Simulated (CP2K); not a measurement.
Consider 4-borylpyridine at its PBE geometry (Å).

```xyz
13

B     2.2023   -0.1469    0.1568
C     0.6659   -0.0427    0.0525
C     0.0067    1.2009   -0.0398
C    -1.3845    1.2423   -0.1434
N    -2.1618    0.1431   -0.1598
C    -1.5407   -1.0480   -0.0698
C    -0.1565   -1.1885    0.0365
H     2.8724    0.8459    0.1621
H     2.7247   -1.2224    0.2297
H     0.5825    2.1272   -0.0299
H    -1.9103    2.1974   -0.2174
H    -2.1904   -1.9268   -0.0854
H     0.2896   -2.1814    0.1078
```

Method: CP2K XAS_TDP, all-electron GAPW, PBEh(45%), aug-cc-pVDZ, TDA, GW2X-corrected core level, no relativity.

Q: Predict the bright core excitations at the B K edge.

Leading lines: B1 190.48 eV. The leading line of an atom is its first one with 35 % of the strongest within 2.5 eV of its lowest line over the strength cut. Core ionisation energies at this level: B1 198.06 eV.

The first six lines of each atom with a strength over 0.0015:

```
                    atom  energy (eV)  states  strength, one atom  above the computed threshold
B1 (bonded to C and 2 H)       190.48       1              0.0681                              
                               195.66       1              0.0048                              
                               196.37       1              0.0055                              
                               196.86       1              0.0124                              
                               197.42       1              0.0083                              
                               197.58       1              0.0038
```

Lines are vertical, at one geometry, with no vibrational structure. GW2X ionisation energies and lines can be off by 1 to 2 eV either way, and a good line position may hide errors that cancel. These values hold no scalar relativity. Rydberg lines, and the discretised continuum above threshold, depend on the basis and the box.

Cost of the run (CP2K, core-level spectrum, PBEh(45%), all-electron, C5H6BN, 13 atoms, basis aug-cc-pVDZ): 52 s of wall time on 2 threads of Arm Neoverse N1, shared host.

[Banner, clock and machine lines of the logs are left out without a mark of their own.]

[Logs are printed without paths, hosts, clocks, repeated set-up lines and the standing remarks that a program may print on its own settings, such as how far it seeks lower states.]

[Hosts, paths, dates, database ids (printed as entryN), source tags and the programs' standing remarks are cut or masked in the printed files.]
